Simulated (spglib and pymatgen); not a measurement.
# Eu₃Rh in Pnma

Space group Pnma (No. 62); a = 7.7175 Å, b = 9.7365 Å, c = 6.6248 Å, α = β = γ = 90.00°

```tsv
atom	site	symmetry	x	y	z
Eu	8d	1	0.3287	0.0673	0.3375
Eu	4c	.m.	0.0428	0.7500	0.3598
Rh	4c	.m.	0.1196	0.2500	0.0429
```

The cell is strained by -3 % along [111]; perpendicular directions and fractional coordinates are kept.

Problem. Which space group has the crystal after this change?

Solution. Triclinic, point group -1 (order 2, from 8), Pearson symbol aP16. (No energy is implied.) Sites in one of the equivalent settings:

Space group P-1 (No. 2); a = 6.5813 Å, b = 7.6487 Å, c = 9.5979 Å, α = 91.31°, β = 91.13°, γ = 90.89°

```json
[
 {"atom": "Eu", "site": "2i", "symmetry": "1", "x": "0.1625", "y": "0.8287", "z": "0.4327"},
 {"atom": "Eu", "site": "2i", "symmetry": "1", "x": "0.3375", "y": "0.3288", "z": "0.4327"},
 {"atom": "Eu", "site": "2i", "symmetry": "1", "x": "0.3375", "y": "0.3287", "z": "0.0673"},
 {"atom": "Eu", "site": "2i", "symmetry": "1", "x": "0.1625", "y": "0.8288", "z": "0.0673"},
 {"atom": "Eu", "site": "2i", "symmetry": "1", "x": "0.3598", "y": "0.0428", "z": "0.7500"},
 {"atom": "Eu", "site": "2i", "symmetry": "1", "x": "0.1402", "y": "0.5428", "z": "0.7500"},
 {"atom": "Rh", "site": "2i", "symmetry": "1", "x": "0.4571", "y": "0.6196", "z": "0.2500"},
 {"atom": "Rh", "site": "2i", "symmetry": "1", "x": "0.0429", "y": "0.1196", "z": "0.2500"}
]
```

Coordinates from mp-1189512 of the Materials Project (computed, not measured). Analysis: spglib and pymatgen, 0.01 Å.
